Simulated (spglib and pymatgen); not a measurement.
Simulated powder pattern, Fe Kα, λ = 1.93735 Å (kinematic, ideal powder, no thermal factors, no anomalous dispersion; the 14 strongest lines at most, above 1 %, up to 2θ = 90°):

| 2θ (°) | I/Imax (%) |
|---|---|
| 25.35 | 28 |
| 27.83 | 22 |
| 30.38 | 74 |
| 32.51 | 40 |
| 42.29 | 100 |
| 43.06 | 30 |
| 47.75 | 40 |
| 55.49 | 19 |
| 63.20 | 24 |
| 68.08 | 14 |
| 69.89 | 11 |
| 78.41 | 10 |
| 84.04 | 28 |
| 89.07 | 13 |

Problem. To which candidate does the pattern belong?
A. MnPS3, C2/m (No. 12), a = 6.0762 Å, b = 10.5146 Å, c = 7.0529 Å, α = γ = 90.00°, β = 106.48°
B. MnSO4, Cmcm (No. 63), a = 5.2791 Å, b = 8.0554 Å, c = 6.7649 Å, α = β = γ = 90.00°
C. NiSO4, Cmcm (No. 63), a = 5.1514 Å, b = 7.8514 Å, c = 6.2653 Å, α = β = γ = 90.00°
D. ZnSO4, F-43m (No. 216), a = b = c = 7.7456 Å, α = β = γ = 90.00°

Solution. B, MnSO4, Cmcm (No. 63), a = 5.2791 Å, b = 8.0554 Å, c = 6.7649 Å, α = β = γ = 90.00°

Other candidates: NiSO4, DFT-relaxed, Materials Project mp-18749; MnPS3, DFT-relaxed, Materials Project mp-8613; ZnSO4, DFT-relaxed, Materials Project mp-545756.

Coordinates from mp-22554 of the Materials Project (computed, not measured). Worked out with spglib and pymatgen to 0.01 Å.
